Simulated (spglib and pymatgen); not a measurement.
A powder of PrCd$_{2}$Cu$_{9}$ is tetragonal.

Simulated powder pattern, Co Kα, λ = 1.79026 Å (kinematic, ideal powder, no thermal factors, no anomalous dispersion; the 18 strongest lines at most, above 1 %, up to 2θ = 90°):

```json
[
 {"2θ (°)": "32.13", "I/Imax (%)": "8.8"},
 {"2θ (°)": "34.46", "I/Imax (%)": "9.3"},
 {"2θ (°)": "38.98", "I/Imax (%)": "22"},
 {"2θ (°)": "40.73", "I/Imax (%)": "24"},
 {"2θ (°)": "41.98", "I/Imax (%)": "18"},
 {"2θ (°)": "44.50", "I/Imax (%)": "100"},
 {"2θ (°)": "49.13", "I/Imax (%)": "33"},
 {"2θ (°)": "49.72", "I/Imax (%)": "45"},
 {"2θ (°)": "50.80", "I/Imax (%)": "77"},
 {"2θ (°)": "51.57", "I/Imax (%)": "41"},
 {"2θ (°)": "53.18", "I/Imax (%)": "12"},
 {"2θ (°)": "54.57", "I/Imax (%)": "8.6"},
 {"2θ (°)": "56.30", "I/Imax (%)": "13"},
 {"2θ (°)": "69.08", "I/Imax (%)": "9.8"},
 {"2θ (°)": "78.46", "I/Imax (%)": "18"},
 {"2θ (°)": "80.52", "I/Imax (%)": "19"},
 {"2θ (°)": "82.35", "I/Imax (%)": "10"},
 {"2θ (°)": "84.38", "I/Imax (%)": "9.2"}
]
```

Task: Index the lines and give the lattice centring and cell parameters.

Result: Centring P, a = b = 8.4849 Å, c = 4.9977 Å, α = β = γ = 90.00°. Lines: 32.13° (201), 34.46° (211), 38.98° (310), 40.73° (221), 41.98° (002), 44.50° (311), 49.13° (202), 49.72° (321), 50.80° (212), 51.57° (410), 53.18° (330), 54.57° (401), 56.30° (420), 69.08° (511), 78.46° (313), 80.52° (512), 82.35° (323), 84.38° (522). The structure behind the pattern has space group P4/mbm (No. 127); the lines alone need not fix it.

Structure: Materials Project mp-1191054, relaxed with DFT. By spglib and pymatgen, symprec 0.01 Å.
